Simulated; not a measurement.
A geometry optimisation was started from the structure below. [Si(Me)3(OH)]+ (intended: bonds 9 C–H, 3 C–Si, 1 H–O, 1 O–Si), torsions set: C1-Si2-C3-H9 = 90 deg, C1-Si2-C4-H12 = 90 deg.

```xyz
15

C     -0.2373     1.2534    -1.2864
Si    -0.1840     0.0839     0.2203
C     -0.9843    -1.5924    -0.1691
C      1.6260    -0.1183     0.7890
O     -1.1118     0.6676     1.4390
H      0.3190     0.8521    -2.1266
H      0.1857     2.2270    -1.0530
H     -1.2594     1.4131    -1.6178
H     -0.2506    -2.2913    -0.5572
H     -1.7742    -1.4957    -0.9066
H     -1.4152    -2.0330     0.7240
H      1.9018     0.6288     1.5254
H      1.7989    -1.0937     1.2365
H      2.3097    -0.0185    -0.0492
H     -0.9242     1.5168     1.8319
```
Charge +1, spin multiplicity 2.

The numbers are results of PBE0/def2-TZVP, unrestricted as run, not measurements.

After 23 energy evaluations the energy has fallen by 71.6 kJ/mol and the intended bonds are there. The end point (C1): minimum. The set torsions now read 60, 62°.

Final geometry:
```xyz
15

C     -0.1934     1.2435    -1.3682
Si    -0.1777    -0.0624     0.4033
C     -0.9879    -1.5502    -0.3027
C      1.6057    -0.0494     0.8499
O     -1.1931     0.7663     1.3344
H      0.4047     0.6234    -2.0319
H      0.2781     2.1298    -0.9524
H     -1.2641     1.2875    -1.5469
H     -0.4239    -1.9651    -1.1395
H     -2.0136    -1.3424    -0.6108
H     -1.0191    -2.3000     0.4983
H      1.9706     0.9473     1.1042
H      1.7265    -0.6919     1.7313
H      2.2198    -0.4623     0.0469
H     -0.9327     1.4256     1.9843
```

At the end point <S²> = 0.75. Bonds are judged by distance (1.2 times the sum of covalent radii, 1.32 for bridging hydrogen, 1.5 where pieces are held stiffly; atoms across a flat four-ring of two O, N, S or halogen bridges, and doubly bridged s-block atoms, are not joined).
